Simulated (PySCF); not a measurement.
Gas-phase reaction: SnH2Cl2 + HCl → SnHCl3 + H2

Computed with PySCF and rigid-rotor harmonic-oscillator thermochemistry at 1 bar. † marks an energy on the PBE0/def2-TZVP geometry and frequencies. CCSD(T) freezes the core. All species are closed-shell singlets. B3LYP is the form with VWN-RPA correlation. Sn: scalar-relativistic def2 core potential, no spin-orbit coupling. SnH2Cl2, SnHCl3: computed as isolated molecules; such fragments, hydroxides, amides, oligomers or adducts are transient or little studied in the gas. CCSD(T) isn't extrapolated to the basis-set limit; its ΔH°(298 K) is -58.7 kJ in def2-SVP and -61.8 kJ in def2-TZVPP. The harmonic model lacks anharmonicity and excited electronic states, which grow with temperature; levels with a mode under 35 cm⁻¹ are left out. Soft modes under 120 cm⁻¹ make the harmonic entropy rough for SnH2Cl2, SnHCl3.

ΔH° and ΔS° at 298 K: B3LYP/def2-TZVP† -65 kJ, -25 J/K; CCSD(T)/def2-SVP† -59 kJ, -25 J/K; CCSD(T)/def2-TZVPP† -62 kJ, -25 J/K; HF/def2-TZVP† -59 kJ, -25 J/K.

Question: With the heat capacities included, give log10 K (1 bar) at 500, 1000, 1200, 1600, 2500 K from B3LYP/def2-TZVP†, CCSD(T)/def2-SVP†, CCSD(T)/def2-TZVPP†, HF/def2-TZVP†.

Answer: 
```csv
T (K),B3LYP/def2-TZVP†,CCSD(T)/def2-SVP†,CCSD(T)/def2-TZVPP†,HF/def2-TZVP†
500,5.5,4.9,5.2,4.9
1000,2.3,2.0,2.2,2.0
1200,1.8,1.5,1.7,1.6
1600,1.2,1.0,1.1,1.0
2500,0.5,0.3,0.4,0.4
```
